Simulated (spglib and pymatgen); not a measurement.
Simulated powder pattern, Cu Kα1, λ = 1.54056 Å (kinematic, ideal powder, no thermal factors, no anomalous dispersion; the 14 strongest lines at most, above 1 %, up to 2θ = 90°):

```json
[
 {"2θ (°)": "17.97", "I/Imax (%)": "7.6"},
 {"2θ (°)": "22.94", "I/Imax (%)": "27"},
 {"2θ (°)": "34.58", "I/Imax (%)": "33"},
 {"2θ (°)": "35.17", "I/Imax (%)": "100"},
 {"2θ (°)": "36.40", "I/Imax (%)": "17"},
 {"2θ (°)": "42.91", "I/Imax (%)": "41"},
 {"2θ (°)": "49.21", "I/Imax (%)": "7.3"},
 {"2θ (°)": "51.08", "I/Imax (%)": "7.7"},
 {"2θ (°)": "56.24", "I/Imax (%)": "16"},
 {"2θ (°)": "57.50", "I/Imax (%)": "18"},
 {"2θ (°)": "62.31", "I/Imax (%)": "13"},
 {"2θ (°)": "64.71", "I/Imax (%)": "20"},
 {"2θ (°)": "73.61", "I/Imax (%)": "22"},
 {"2θ (°)": "74.35", "I/Imax (%)": "8.1"}
]
```

Problem. To which candidate does the pattern belong?
A) Sm(SiRu)2, I4/mmm (No. 139), a = b = 4.1889 Å, c = 9.6731 Å, α = β = γ = 90.00°
B) NdSi3Ru, I4mm (No. 107), a = b = 4.2170 Å, c = 9.9232 Å, α = β = γ = 90.00°
C) Lu(SiRu)2, I4/mmm (No. 139), a = b = 4.1443 Å, c = 9.3782 Å, α = β = γ = 90.00°
D) Pr(SiRu)2, I4/mmm (No. 139), a = b = 4.2115 Å, c = 9.8657 Å, α = β = γ = 90.00°

Solution. D, Pr(SiRu)2, I4/mmm (No. 139), a = b = 4.2115 Å, c = 9.8657 Å, α = β = γ = 90.00°

Other candidates: NdSi3Ru, DFT-relaxed, Materials Project mp-1069041; Lu(SiRu)2, DFT-relaxed, Materials Project mp-10453; Sm(SiRu)2, DFT-relaxed, Materials Project mp-4072.

The structure is the DFT-relaxed one (GGA, GGA+U or r2SCAN) of Materials Project entry mp-4904. Analysis: spglib and pymatgen, 0.01 Å.
